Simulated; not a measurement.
Input for the program: U-r2SCAN/cc-pV(T+d)Z on SiF, 2S+1 = 2, a point of a bond scan (R = 5.180 Å). Files ending in .json are basis or fitting sets from the Basis Set Exchange.

Input for the program:
```yaml
crystal:
  periodic: [false, false, false]
  atoms:
    - {symbol: Si, position_ang: [-0.00000000, -0.00000000, -0.63347173]}
    - {symbol: F, position_ang: [0.00000000, 0.00000000, 4.54691931]}
basis:
  gaussian:
    orbitals: cc-pV_T+d_Z.json
hamiltonian:
  xc: {name: r2SCAN}
magnetization: {spin_polarized: true, initial_magnetization: 1}
```

The head of its log:

```
WARN dft: RAYON_NUM_THREADS=1 ignored (pool sized by the plan → 1); use --threads N
Functional definition: r2SCAN
integrals: 0.01 GiB planned
444 factors; their error is unknown
mean field: 0.15 GiB planned
mean field evaluation 1: about -10579.0730 eV, gradient 3.9e1 eV
mean field evaluation 2: about -10195.9956 eV, gradient 1.2e2 eV
```

Question: Give the final energy of this run.

Answer: -389.0818 hartree. Its determinant has ⟨S²⟩ = 1.51, a mixture of spin states.
